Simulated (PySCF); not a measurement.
Stepwise substitution at one centre (Si OCH3-C2H5). Gas-phase values, no solvent. One relaxed conformer stands for each flexible species; it need not be the lowest. Strings in code marks are SMILES.

The T1 excitation (TDA) from two functionals at the same geometries (B3LYP-D3(BJ)/def2-SVP), both in PySCF: PBE-D3(BJ)/def2-TZVP and TPSSh-D3(BJ)/def2-TZVP. Excitations are Tamm–Dancoff values on a coarser integration grid. The basis has no diffuse functions, so Rydberg states are missing or too high.

| species | TPSSh-D3(BJ)/def2-TZVP (eV) |
|---|---|
| 0 of 4 OCH3 replaced by C2H5 (`CO[Si](OC)(OC)OC`) | 7.31 |
| 1 of 4 OCH3 replaced by C2H5 (`CO[Si](OC)(OC)CC`) | 7.20 |
| 3 of 4 OCH3 replaced by C2H5 (`CC[Si](CC)(CC)OC`) | 6.77 |
| 4 of 4 OCH3 replaced by C2H5 | 7.08 |

**Question.** What does PBE-D3(BJ)/def2-TZVP give for each?

**Answer.** 
- 0 of 4 OCH3 replaced by C2H5 (`CO[Si](OC)(OC)OC`): 6.52
- 1 of 4 OCH3 replaced by C2H5 (`CO[Si](OC)(OC)CC`): 6.44
- 3 of 4 OCH3 replaced by C2H5 (`CC[Si](CC)(CC)OC`): 5.99
- 4 of 4 OCH3 replaced by C2H5: 6.40
Over these rows, drawn at random from the members with no instability flagged (it was tested for open shells, ions and some series alone), PBE minus TPSSh-D3(BJ): mean -0.75 eV, from -0.79 eV to -0.68 eV.
